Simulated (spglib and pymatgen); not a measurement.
## Sr2SnO4 structure problem

The cell below is in an arbitrary setting: basis, origin, orientation and order of atoms are not standard.

```xyz
28
Lattice="5.7774 -5.7774 -12.5345 5.7774 0.0000 0.0000 0.0000 -5.7774 0.0000" Properties=species:S:1:pos:R:3 pbc="T T T"
O      9.2183    -9.2329    -7.6213
O      4.6767    -4.6913    -3.7042
O     10.8711   -10.8858   -12.1584
O      2.2050    -2.2196    -3.7042
O      5.0937    -7.5801    -5.8912
O      6.3295    -3.4555    -1.6641
O      7.5654    -5.1084    -5.8912
O      9.2183    -6.3442    -7.9313
O      7.9824    -4.6913    -9.9714
O      3.4408    -6.3442    -1.6641
O      7.5654    -7.5801   -12.1584
O      6.3295    -6.3442    -8.2413
O      3.4408    -3.4555    -1.3541
O      4.6767    -7.9971    -9.9714
O      6.3295    -6.3442    -1.9741
O      6.3295    -9.2329    -7.9313
Sn     1.9965    -2.0111    -1.6641
Sn     7.7739    -4.8998    -7.9313
Sn     4.8852    -4.8998    -1.6641
Sn     4.8852    -7.7886    -7.9313
Sr     4.9502    -4.9649    -6.0906
Sr    10.7277    -7.7235   -12.3579
Sr     7.7088    -7.7235    -6.0906
Sr     2.0615    -4.8348    -3.5048
Sr     4.8201    -4.8348    -9.7720
Sr     4.8201    -2.0762    -3.5048
Sr     7.8389    -7.8536    -9.7720
Sr     7.7088   -10.7423   -12.3579
```

Q: Find the space group, the conventional cell and the occupied Wyckoff positions.

A: Tetragonal, point group 4/mmm, Pearson symbol tP28; the primitive cell holds 28 atoms. Sites, in one of the equivalent choices of origin:

Space group P4₂/ncm, origin choice 1 (No. 138); a = b = 5.777 Å, c = 12.534 Å, α = β = γ = 90.00°

```
atom  site  symmetry       x       y       z
----  ----  --------  ------  ------  ------
Sr      8i       ..m  0.7387  0.2387  0.1032
Sn      4c     ..2/m  0.2500  0.2500  0.2500
O       8i       ..m  0.2861  0.2139  0.0872
O       4a      2.22  0.0000  0.0000  0.2500
O       4e      2.mm  0.0000  0.5000  0.2253
```

Coordinates from mp-4287 of the Materials Project (computed, not measured). Worked out with spglib and pymatgen to 0.01 Å.
